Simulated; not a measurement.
```cif
data_sno2
_symmetry_space_group_name_H-M 'P4_2/mnm'
_symmetry_Int_Tables_number 136
_cell_length_a 4.7380
_cell_length_b 4.7380
_cell_length_c 3.1865
_cell_angle_alpha 90.000
_cell_angle_beta 90.000
_cell_angle_gamma 90.000
_cell_volume 71.53
loop_
_atom_site_label
_atom_site_type_symbol
_atom_site_symmetry_multiplicity
_atom_site_Wyckoff_symbol
_atom_site_fract_x
_atom_site_fract_y
_atom_site_fract_z
_atom_site_occupancy
Sn1 Sn 2 a 0.00000 0.00000 0.00000 1
O1 O 4 f 0.30710 0.30710 0.00000 1
_calc_subject 'Quasiparticle gap of SnO2 (Cassiterite)'
_calc_method 'G0W0 on HSE06, plane waves, PAW (and 1 further level or step)'
_calc_program 'unnamed code'
_calc_settings_of_one_run 'cutoff 420 eV, 4×4×6 k-mesh, default PAW, empty bands 566, screening cutoff 230 eV, screening contour deformation, QP bands (v2, c2)'
_calc_cost '2 runs, 2 min in all on 1 × NVIDIA H100 80GB HBM3 (shared by 3 runs) with 3 threads of AMD EPYC 7R13 (Zen 3), shared host (the runs of this entry)'
_calc_notes 'In doubt: masses and optical values from hybrid runs of this build are listed as unsure (in some of the runs), which bears on the screening that GW takes from such a start. The cell and positions come from the Crystallography Open Database and are kept as given unless a step says otherwise. Limits: no spin-orbit coupling. Bands and cutoff are finite, so the gap is not at the basis limit. The miss can reach some tenths of an eV and take either sign; the mesh is an error of its own.'
_calc_hse06_gap '3.04 eV, direct'
_calc_g0w0_gap_on_the_mesh '3.76 eV, from k = Γ to k = Γ'
_calc_gw_settings '4×4×6 mesh, 566 empty bands, screening to 230 eV'
_calc_known_limits 'not at the basis limit; no spin-orbit coupling'
```

[Paths, hosts, dates, memory and timing lines, banners, echoed tables and standing remarks are left out of the program output.]

[Logs are printed without paths, hosts, clocks, repeated set-up lines and the standing remarks that a program may print on its own settings, such as how far it seeks lower states.]

[Runs of the session that timed out or met a known fault of the program may be left out.]

[Cells called generated may have been cut or substituted from an entry of the Crystallography Open Database or the Materials Project.]

[Hosts, paths, dates, database ids (printed as entryN), source tags and the programs' standing remarks are cut or masked in the printed files.]
